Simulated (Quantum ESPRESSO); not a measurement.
Quantum ESPRESSO run on MnS (R3m, 4 atoms in the cell): self-consistent single point.

Computed with PBE, SSSP 1.1.2 efficiency (PBE) pseudopotentials (plane waves; Quantum ESPRESSO 7.5).

```xyz
4
Lattice="5.2461 2.6231 2.6231 2.6231 5.2461 2.6231 2.6231 2.6231 5.2461" Properties=species:S:1:pos:R:3 pbc="T T T"
Mn     0.0289     0.0289     0.0289
Mn     5.2461     5.2461     5.2461
S      2.6231     2.6231     2.6231
S      7.8692     7.8692     7.8692
```
Moments meant for the start (each program seeds them in its own way; μB, in the order of the atoms Mn Mn S S): 5.0 -5.0 0.0 0.0.

Reference input (self-consistent single point, DFT, PBE, plane waves, SSSP 1.1.2 efficiency (PBE) pseudopotentials): ecutwfc = 50 Ry; ecutrho = 400 Ry; occupations = smearing; smearing = fermi-dirac; degauss = 0.00147 Ry; nspin = 2; potentials = {Mn1: mn_pbe_v1.5.uspp.F.UPF, Mn2: mn_pbe_v1.5.uspp.F.UPF, S: s_pbe_v1.4.uspp.F.UPF}; K_POINTS = automatic 4 4 4 0 0 0; conv_thr = 1e-09 Ry; mixing_beta = 0.4. This run's input differs from it in these lines:

```diff
@@ -40,3 +40,3 @@
 K_POINTS automatic
-4 4 4  0 0 0
+8 8 8  0 0 0
```

The program printed (abridged):

```
     Self-consistent Calculation

     iteration #  1     ecut=    50.00 Ry     beta= 0.40

     total energy              =    -470.44307043 Ry
     estimated scf accuracy    <       1.02878906 Ry

     total magnetization       =     0.00 Bohr mag/cell
     absolute magnetization    =     9.14 Bohr mag/cell

     iteration #  2     ecut=    50.00 Ry     beta= 0.40

     total energy              =    -470.72959582 Ry
     estimated scf accuracy    <       0.17506996 Ry

     total magnetization       =     0.00 Bohr mag/cell
     absolute magnetization    =     8.82 Bohr mag/cell

     iteration #  3     ecut=    50.00 Ry     beta= 0.40

   [... lines left out ...]

     total energy              =    -470.77434092 Ry
     estimated scf accuracy    <          2.5E-09 Ry

     total magnetization       =     0.00 Bohr mag/cell
     absolute magnetization    =     8.98 Bohr mag/cell

     iteration # 15     ecut=    50.00 Ry     beta= 0.40

     negative rho (up, down):  1.637E-04 1.186E-04

     Magnetic moment per site  (integrated on atomic sphere of radius R)
     atom   1 (R=0.167)  charge= 13.1683  magn=  4.1840
     atom   2 (R=0.168)  charge= 13.2111  magn= -4.1976
     atom   3 (R=0.167)  charge=  4.6190  magn= -0.0035
     atom   4 (R=0.167)  charge=  4.6389  magn=  0.0038
     End of self-consistent calculation

     Number of k-points >= 100: set verbosity='high' to print the bands.

     the Fermi energy is     9.9533 ev

!    total energy              =    -470.77434092 Ry
     estimated scf accuracy    <          6.1E-10 Ry
     smearing contrib. (-TS)   =      -0.00000000 Ry
     internal energy E=F+TS    =    -470.77434092 Ry

     total magnetization       =     0.00 Bohr mag/cell
     absolute magnetization    =     8.98 Bohr mag/cell

     convergence has been achieved in  15 iterations

     negative rho (up, down):  1.637E-04 1.186E-04

     Forces acting on atoms (cartesian axes, Ry/au):

     atom    1 type  1   force =    -0.00451612   -0.00451612   -0.00451612
     atom    2 type  2   force =     0.00221412    0.00221412    0.00221412
   [... lines left out ...]
     Total force =     0.009160     Total SCF correction =     0.000017
   [... lines left out ...]

     negative rho (up, down):  1.637E-04 1.186E-04
          total   stress  (Ry/bohr**3)                   (kbar)     P=      -45.49
  -0.00030924  -0.00001624  -0.00001624          -45.49       -2.39       -2.39
  -0.00001624  -0.00030924  -0.00001624           -2.39      -45.49       -2.39
  -0.00001624  -0.00001624  -0.00030924           -2.39       -2.39      -45.49

   JOB DONE.
```

The run converged in 15 iterations. Against the reference run the free energy falls by 10.5 meV/atom, the pressure goes from -4.34 to -4.55 GPa, the largest force stays at 0.201 eV/Å and the gap on the mesh hardly changes (0.964 to 0.971 eV).

The starting cell has typed, rounded lattice constants, without a prior relaxation at this level. Its lattice was rescaled by up to half a per cent. One atom was moved a little off its site on purpose. The magnetic order is the one reached from the typed start; others were not searched systematically. With a pressure of about -5 GPa the cell is away from its equilibrium volume at this level.

Cost on one core of a shared machine: roughly 7 min.
